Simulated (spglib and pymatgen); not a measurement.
## DyRe₂: a form to analyse

A powder of DyRe2 is hexagonal.

Simulated powder pattern, Cu Kα1, λ = 1.54056 Å (kinematic, ideal powder, no thermal factors, no anomalous dispersion; the 18 strongest lines at most, above 1 %, up to 2θ = 90°):

| 2θ (°) | I/Imax (%) |
|---|---|
| 18.93 | 8.4 |
| 33.10 | 23 |
| 36.11 | 63 |
| 38.41 | 9.4 |
| 39.07 | 100 |
| 39.80 | 92 |
| 41.00 | 23 |
| 43.76 | 25 |
| 45.53 | 13 |
| 61.10 | 24 |
| 63.15 | 25 |
| 66.41 | 33 |
| 67.92 | 11 |
| 69.47 | 30 |
| 76.61 | 14 |
| 80.88 | 13 |
| 83.17 | 11 |
| 83.95 | 18 |

Assign Miller indices and find the cell.

Centring P, a = b = 5.4075 Å, c = 8.7973 Å, α = β = 90.00°, γ = 120.00°. Lines: 18.93° (1 0 -1 0), 33.10° (1 1 -2 0), 36.11° (1 0 -1 3), 38.41° (2 0 -2 0), 39.07° (1 1 -2 2), 39.80° (2 0 -2 1), 41.00° (0004), 43.76° (2 0 -2 2), 45.53° (1 0 -1 4), 61.10° (2 1 -3 3), 63.15° (3 0 -3 2), 66.41° (2 0 -2 5), 67.92° (2 1 -3 4), 69.47° (2 2 -4 0), 76.61° (2 0 -2 6), 80.88° (3 1 -4 3), 83.17° (4 0 -4 1), 83.95° (2 2 -4 4). The structure behind the pattern has space group P6₃/mmc (No. 194); the lines alone need not fix it.

The structure is the DFT-relaxed one (GGA, GGA+U or r2SCAN) of Materials Project entry mp-1102210. Worked out with spglib and pymatgen to 0.01 Å.
